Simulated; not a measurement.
## MgS in P-6m2

Space group P-6m2 (No. 187); a = b = 3.574 Å, c = 3.282 Å, α = β = 90.00°, γ = 120.00°

| atom | site | symmetry | x | y | z |
|---|---|---|---|---|---|
| Mg | 1a | -6m2 | 0.0000 | 0.0000 | 0.0000 |
| S | 1f | -6m2 | 0.6667 | 0.3333 | 0.5000 |

Problem. Do the factor-group analysis of the Γ-point phonons.

Solution. Point group -6m2, 2 atoms in the primitive cell, 6 modes. Γ = 2E' + 2A2''. Acoustic: E' + A2''. IR active: E' + A2''. Raman active: E'. Silent: none. (Labels as in phonopy's character tables, standard setting.)

Problem. Which tensor components does the point group allow?

Solution. 
| Property | Value |
|---|---|
| Point group | -6m2 |
| Centre of inversion | no |
| Chiral (Sohncke) group | no |
| Spontaneous polarisation | forbidden |
| Dielectric tensor | 2 independent; non-zero ε11, ε22, ε33 |
| Piezoelectric tensor | 1 independent; non-zero d16, d21, d22 |
| Elastic tensor | 5 independent; non-zero C11, C12, C13, C22, C23, C33, C44, C55, C66 |

(Cartesian frame: a along x, b in the xy plane; Voigt indices.)

The structure was relaxed: PBEsol, not spin-polarised, no dispersion term. This is a model phase: the elements were set into a structure type, and it need not exist. By spglib and pymatgen, symprec 0.01 Å.
